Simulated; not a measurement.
System: ScI (charge 0, singlet). 
Coordinates optimised at B3LYP-D3(BJ)/def2-TZVP:
```xyz
2

Sc     0.0000     0.0000    -1.8694
I      0.0000     0.0000     0.7407
```

Dipole moments at this geometry, in debye (magnitudes).

```
level               program  dipole (D)
------------------  -------  ----------
B97M-V/def2-TZVPD   unnamed        2.86
PBE0/def2-TZVPD     unnamed  (withheld)
r2SCAN0/def2-TZVPD  unnamed        3.42
wB97X-V/def2-TZVPD  unnamed        3.93
CCSD(T)/def2-SVPD   unnamed  (withheld)
```

Question: Some entries are withheld; supply them.

Answer: 
- PBE0/def2-TZVPD, dipole (D): 3.16
- CCSD(T)/def2-SVPD, dipole (D): 2.66
